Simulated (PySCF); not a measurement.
Gas-phase reaction: 2 SiHCl → SiH2Cl + SiCl

Computed with PySCF (xtb for GFN2) and rigid-rotor harmonic-oscillator thermochemistry at 1 bar. † marks an energy on the PBE0/def2-TZVP geometry and frequencies; other levels use their own. MP2 and CCSD(T) freeze the core. 6-31G* has spherical d functions here. Open shells (unrestricted): SiH2Cl (multiplicity 2), SiCl (multiplicity 2, electronic degeneracy 4); the rest are closed-shell singlets. GFN2 has no spin-polarisation term. Spin-orbit splitting is ignored; it lowers the true energy and changes the entropy of SiCl. SiHCl, SiH2Cl: computed as isolated molecules; such fragments, hydroxides, amides, oligomers or adducts are transient or little studied in the gas. MP2 isn't extrapolated to the basis-set limit; its ΔH°(298 K) is 36.7 kJ in def2-SVP and 45.6 kJ in def2-TZVPP. CCSD(T) isn't extrapolated to the basis-set limit; its ΔH°(298 K) is 53.1 kJ in def2-SVP and 57.3 kJ in def2-TZVPP. The harmonic model lacks anharmonicity and excited electronic states, which grow with temperature; levels with a mode under 35 cm⁻¹ are left out.

| level | ΔE electronic, kJ | ΔH°(298 K), kJ | ΔS°(298 K), J/K | ΔG°(2000 K), kJ |
|---|---|---|---|---|
| CCSD(T)/def2-TZVPP† | 52 | 57 | -2 | 58 |
| GFN2-xTB | 99 | 104 | 1 | 97 |
| HF/6-31G* | -16 | -11 | -2 | -10 |
| HF/def2-TZVP† | -22 | -17 | -2 | -16 |
| MP2/def2-SVP† | 31 | 37 | -2 | 37 |
| MP2/def2-TZVPP† | 40 | 46 | -2 | 46 |
| PBE/def2-SVP | 39 | 45 | -2 | 45 |
| PBE0/def2-QZVP† | 28 | 33 | -2 | 34 |
| PBE0/def2-TZVP | 28 | 34 | -2 | 34 |
| r2SCAN/def2-TZVP† | 14 | 20 | -2 | 20 |
| ωB97X-V/def2-TZVP† | 46 | 51 | -2 | 52 |
ΔH° is lowest at HF/def2-TZVP† and highest at GFN2-xTB. No reference value is set beside these.
